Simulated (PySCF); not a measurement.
Gas-phase reaction: 2 SiCl2F2 + 2 SiCl3 + Cl2 ⇌ 4 SiCl3F

Computed with PySCF (xtb for GFN2) and rigid-rotor harmonic-oscillator thermochemistry at 1 bar. † marks an energy on the PBE0/def2-TZVP geometry and frequencies; other levels use their own. MP2 freezes the core. Open shells (unrestricted): SiCl3 (multiplicity 2); the rest are closed-shell singlets. GFN2 has no spin-polarisation term. MP2 isn't extrapolated to the basis-set limit; its ΔH°(298 K) is -701.1 kJ in def2-SVP and -698.5 kJ in def2-TZVPP. The harmonic model lacks anharmonicity and excited electronic states, which grow with temperature; levels with a mode under 35 cm⁻¹ are left out.

| level | ΔE electronic, kJ | ΔH°(298 K), kJ | ΔS°(298 K), J/K | ΔG°(1400 K), kJ |
|---|---|---|---|---|
| GFN2-xTB | -518 | -513 | -173 | -283 |
| MP2/def2-SVP† | -707 | -701 | -182 | -455 |
| PBE0/def2-QZVP† | -636 | -630 | -182 | -384 |
| LDA/def2-TZVP† | -672 | -666 | -182 | -420 |
| ωB97M-V/def2-TZVP† | -690 | -684 | -182 | -438 |
| ωB97X-V/def2-TZVP† | -687 | -681 | -182 | -435 |
ΔH° is lowest at MP2/def2-SVP† and highest at GFN2-xTB. No reference value is set beside these.
